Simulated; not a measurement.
Worked example: self-consistent single point of Ga (P1, 6 atoms in the cell) in the unnamed code

Computed with LDA (PW92), default PAW files made with PBE (plane waves; the unnamed code).

Input as run:

Input for the unnamed code:
```yaml
crystal:
  lattice:
    - [-2.99241000, 2.99241000, 2.99241000]
    - [2.99241000, -2.99241000, 2.99241000]
    - [2.99241000, 2.99241000, -2.99241000]
  atoms:
    - { symbol: Ga, position_ang: [2.23968722, 2.96507733, -1.49185404] }
    - { symbol: Ga, position_ang: [-1.47593741, 2.25818331, 2.97885738] }
    - { symbol: Ga, position_ang: [0.75713958, 2.99216462, 1.49275176] }
    - { symbol: Ga, position_ang: [1.49800942, 0.77861610, 3.02334853] }
    - { symbol: Ga, position_ang: [2.97945885, -1.51535642, 2.22071534] }
    - { symbol: Ga, position_ang: [2.97887234, 1.49854506, 0.75341104] }
kpoints:
  mp_grid: { grid: [5, 5, 5] }
hamiltonian:
  xc: lda
  pseudopotentials: { kind: paw }
scf:
  occupations: { method: gaussian, width: 0.01 Ry }
output:
  forces: true
  eigenvalues: true
  stress: true
```

The program printed (abridged):

```
WARN basis.ecutwfc = 420 eV, the default
WARN dft: RAYON_NUM_THREADS=1 ignored (pool sized by the plan → 1); use --threads N
Pseudopotentials: kind: paw
Pseudopotential: Ga, paw, valence charge 13
Crystal: 6 atoms, lattice volume = 107.182 Å³
Basis set: ecut = 420 eV, 2123 PW (Γ)
Bands: 47, of which v1, the nominal top of the filled ones, is band 39 counted from 1 (38 counted from 0)
Symmetry: 1 space group operations
Space group: P1 (ITA 1), of the structure as read, at distance tolerance 4.8e-5 Å
k-points: 63 of 125 (time reversal used)
PAW frozen core: Ga, regenerated for the run's functional, and the local potential with it
Initial density: superposition of atomic densities (neutral atoms: chi_scale 0, normalization atom), corrected by the library's trained network
Initial wavefunctions: pseudopotential atomic-orbital guess
Eigensolver: davidson
Functional: x = slater, c = lda
SCF iter   1: F=—  HF=-22241.513395 eV  |F-HF|=—  |Δ(HF+E_count)|=         —  Δρ=4.28e-3  dr2=7.74e-3  ethr=1.77e-3  ⟨swp⟩=6.0  Hψ=10500  notcnv=0
all-band conjugate gradients solve this SCF's bands
preconditioner: auto → Kerker (q_TF=auto, 2.588 Å⁻¹)
SCF iter   2: F=—  HF=-22241.505996 eV  |F-HF|=—  |Δ(HF+E_count)|=   7.40e-3  Δρ=2.55e-3  dr2=3.08e-3  ethr=9.92e-6  ⟨swp⟩=3.0  Hψ=5505  notcnv=0
SCF iter   3: F=—  HF=-22241.505385 eV  |F-HF|=—  |Δ(HF+E_count)|=   6.11e-4  Δρ=4.47e-4  dr2=2.50e-4  ethr=3.95e-6  ⟨swp⟩=2.0  Hψ=5288  notcnv=0
SCF iter   4: F=—  HF=-22241.505345 eV  |F-HF|=—  |Δ(HF+E_count)|=   4.03e-5  Δρ=1.61e-4  dr2=2.83e-5  ethr=3.21e-7  ⟨swp⟩=2.0  Hψ=5112  notcnv=0
SCF iter   5: F=—  HF=-22241.505335 eV  |F-HF|=—  |Δ(HF+E_count)|=   9.88e-6  Δρ=1.94e-4  dr2=2.06e-5  ethr=3.63e-8  ⟨swp⟩=2.0  Hψ=4927  notcnv=0
SCF iter   6: F=—  HF=-22241.505319 eV  |F-HF|=—  |Δ(HF+E_count)|=   1.60e-5  Δρ=2.79e-5  dr2=5.81e-7  ethr=2.64e-8  ⟨swp⟩=2.0  Hψ=5143  notcnv=0
SCF iter   7: F=—  HF=-22241.505319 eV  |F-HF|=—  |Δ(HF+E_count)|=   1.92e-7  Δρ=3.21e-5  dr2=4.83e-7  ethr=1.28e-10  ⟨swp⟩=8.6  Hψ=15030  notcnv=0
SCF iter   8: F=—  HF=-22241.505319 eV  |F-HF|=—  |Δ(HF+E_count)|=   1.63e-7  Δρ=2.02e-5  dr2=2.04e-7  ethr=6.19e-10  ⟨swp⟩=2.0  Hψ=4725  notcnv=0
SCF iter   9: F=-22241.505318 eV  HF=-22241.505318 eV  |F-HF|=2.85e-8  |Δ(HF+E_count)|=   1.23e-7  Δρ=5.49e-6  dr2=1.56e-8  ethr=1.28e-10  ⟨swp⟩=4.0  Hψ=10559  notcnv=0
SCF 1 converged in 9 iterations: F = -22241.505318 eV  dr2 = 1.56e-8
SCF converged after 9 iterations
Free energy (F): -22241.505318 eV
Harris-Foulkes:  -22241.505318 eV  (|F-HF|=2.85e-8)
Internal energy: -22241.472035 eV  (E = F + TS)
E sigma→0 (E₀):  -22241.488676 eV
Entropy (-TS):   -0.033284 eV (-5.547 meV/atom)
Fermi energy:    10.151382 eV
--- Per-component energies (eV) ---
  E_band       = -195.968264
  E_kinetic    = 694.429787
  E_local      = -10547.857886  (includes V_loc(G=0)·N_el)
  E_nonlocal   = 2545.612666
  E_hartree    = 4959.808421
  E_xc         = -416.250587
  E_vxc        = -354.999740  (∫ρ·V_xc dr)
  E_paw        = -11458.893949  (= ΣΔE_a)
  E_vpaw       = -2452.786591  (= ΣTr[D̂ρ^β])
  E_aug_tail   = -0.000681  (compensation charges beyond the density's cutoff)
  E_ewald      = -8028.690685
  E_core_change = 10.370879  (= ΣΔE_core)
  E_smearing   = -0.033284  (= −TS)
  E_closure    = 0.000000  (closes the sum)
  Σ components = -22241.505318   (vs F -22241.505318, Δ=0.00e0)
--- Forces (eV/Å), atoms counted from 1 ---
  atom   1  Ga     0.04630144     0.10727292     0.01678748
  atom   2  Ga    -0.02702438    -0.05056583    -0.01583409
  atom   3  Ga    -0.03114220     0.00506151    -0.05814883
  atom   4  Ga     0.02353234    -0.13214060    -0.08744034
  atom   5  Ga    -0.05811456     0.05698612     0.11842092
  atom   6  Ga     0.04644751     0.01338569     0.02621524
  max |Σ_I F_I| component: 3.73e-7 eV/Å
--- Stress (GPa, compression-positive) ---
       -3.306569       0.271557      -0.298907
        0.271557      -3.269356       0.059678
       -0.298907       0.059678      -3.274233
  P = ⅓ Tr σ = -3.2834 GPa (-32.834 kbar)
  The stress holds the Pulay correction. Without it, at fixed plane waves, as pw.x and ABINIT print it: P = -3.3142 GPa
--- Band table (eV; the first three rows and the last of 63) ---
  k-point 0: bands = ["-5.0896", "-5.0543", "-5.0509", "-5.0300", "-5.0189", "-5.0111", "-5.0034", "-4.9960", "-4.9947", "-4.9939", "-4.9831", "-4.9783", "-4.9396", "-4.9385", "-4.9186", "-4.9147", "-4.9124", "-4.8256", "-4.8246", "-4.8172", [...]
  k-point 1: bands = ["-5.0930", "-5.0897", "-5.0833", "-5.0611", "-5.0397", "-5.0379", "-5.0088", "-4.9935", "-4.9866", "-4.9743", "-4.9669", "-4.9542", "-4.9473", "-4.9330", "-4.9240", "-4.8856", "-4.8762", "-4.8479", "-4.8429", "-4.8366", [...]
  k-point 2: bands = ["-5.1396", "-5.1334", "-5.0743", "-5.0700", "-5.0472", "-5.0368", "-5.0208", "-5.0129", "-4.9954", "-4.9910", "-4.9810", "-4.9705", "-4.9253", "-4.9227", "-4.9071", "-4.8943", "-4.8758", "-4.8670", "-4.8540", "-4.8304", [...]
  k-point 62: bands = ["-5.1188", "-5.1145", "-5.0931", "-5.0780", "-5.0526", "-5.0440", "-5.0248", "-5.0128", "-4.9952", "-4.9733", "-4.9673", "-4.9552", "-4.9473", "-4.9312", "-4.9148", "-4.8907", "-4.8638", "-4.8563", "-4.8356", "-4.8290", [...]
```

The run converged in 9 iterations.

The starting cell comes from a database of computed structures (which also holds hypothetical and non-ambient phases and stackings), without a prior relaxation at this level. Its atoms were displaced at random from the sites of space group no. 220. With a pressure of about -3 GPa the cell is away from its equilibrium volume at this level. The unnamed code's pressure includes its estimate of the finite-basis (Pulay) stress.
